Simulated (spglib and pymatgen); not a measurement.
Simulated powder pattern, Cu Kα, λ = 1.54184 Å (kinematic, ideal powder, no thermal factors, no anomalous dispersion; the 14 strongest lines at most, above 1 %, up to 2θ = 90°):

```json
[
 {"2θ (°)": "29.93", "I/Imax (%)": "4.9"},
 {"2θ (°)": "36.76", "I/Imax (%)": "5.1"},
 {"2θ (°)": "38.08", "I/Imax (%)": "4.9"},
 {"2θ (°)": "42.24", "I/Imax (%)": "92"},
 {"2θ (°)": "43.42", "I/Imax (%)": "100"},
 {"2θ (°)": "44.77", "I/Imax (%)": "13"},
 {"2θ (°)": "51.78", "I/Imax (%)": "8.3"},
 {"2θ (°)": "62.19", "I/Imax (%)": "24"},
 {"2θ (°)": "75.30", "I/Imax (%)": "7.6"},
 {"2θ (°)": "76.41", "I/Imax (%)": "5.6"},
 {"2θ (°)": "78.88", "I/Imax (%)": "20"},
 {"2θ (°)": "79.70", "I/Imax (%)": "12"},
 {"2θ (°)": "85.91", "I/Imax (%)": "4.0"},
 {"2θ (°)": "86.99", "I/Imax (%)": "6.7"}
]
```

Problem. Pick the candidate that matches the pattern.
(A) Ti4O7, P-1 (No. 2), a = 5.5941 Å, b = 6.9128 Å, c = 7.1227 Å, α = 64.27°, β = 71.19°, γ = 75.31°
(B) TiNi, P-3 (No. 147), a = b = 7.2189 Å, c = 5.3125 Å, α = β = 90.00°, γ = 120.00°
(C) NiSe2, Pnnm (No. 58), a = 4.8922 Å, b = 5.9887 Å, c = 3.6499 Å, α = β = γ = 90.00°
(D) TiO2, Pbca (No. 61), a = 5.1491 Å, b = 9.1942 Å, c = 5.4591 Å, α = β = γ = 90.00°

Solution. B, TiNi, P-3 (No. 147), a = b = 7.2189 Å, c = 5.3125 Å, α = β = 90.00°, γ = 120.00°

Other candidates: Ti4O7, DFT-relaxed, Materials Project mp-12205; TiO2, DFT-relaxed, Materials Project mp-1840; NiSe2, DFT-relaxed, Materials Project mp-1071078.

The structure is the DFT-relaxed one (GGA, GGA+U or r2SCAN) of Materials Project entry mp-2716. By spglib and pymatgen, symprec 0.01 Å.
